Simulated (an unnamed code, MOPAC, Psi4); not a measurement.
Process, species as SMILES: C(C)CC=O → C(C=O)(C)C

Quantity: isomerisation energy (enthalpy at 298 K), in kcal/mol. Terms: no dispersion term unless named; valence correlation only; non-relativistic; 6-31G* and kin with 6d, 5d where marked; 6-311+G** with 5d; PM7 with its own dispersion and hydrogen-bond terms; no spin-orbit coupling. Basis-set limits of correlation are two-point, X^-3; Hartree-Fock from the larger set. The bracket is a focal-point correction in the basis named. First-principles rows: single points at B3LYP-D3(BJ) geometries (unnamed code), with unscaled harmonic terms from B3LYP/6-31G* (unnamed code) at its own minima. Semi-empirical rows: MOPAC heats of formation at their own minima for 298 K.

Measured values: CRC Handbook, as tabulated in the package chemicals; they hold spin-orbit and core effects, anharmonicity and other conformers. 

Value to compare with, the measured value: -2.6 kcal/mol.

```tsv
level	program	isomerisation energy (enthalpy at 298 K) (kcal/mol)	error
PM7	MOPAC	-0.9	1.7
HF/6-311+G**	unnamed code	-0.3	2.3
PBE/6-311+G**	unnamed code	-0.5	2.1
B3LYP/6-31G**	unnamed code	-0.3	2.3
wB97X-D/6-31G*	Psi4	-0.8	1.8
MP2/6-31G*	unnamed code	-1.4	1.2
B2PLYP-D3(BJ)/def2-TZVPD	unnamed code + dftd3	-1.0	1.6
RI-MP2/CBS(cc-pVTZ,cc-pVQZ)+[CCSD(T)-MP2]/cc-pVTZ	unnamed code	-1.2	1.4
```

6 of the 6 habitual levels lie above the measured value; their mean absolute error is 1.9 kcal/mol, the median 2.0.

The levels are drawn from those run, B3LYP/6-31G* more often than the rest, none by its result; left out are runs that failed, that the program found above a lower state of the same kind, or whose <S^2> lies over 0.5 above the pure value.
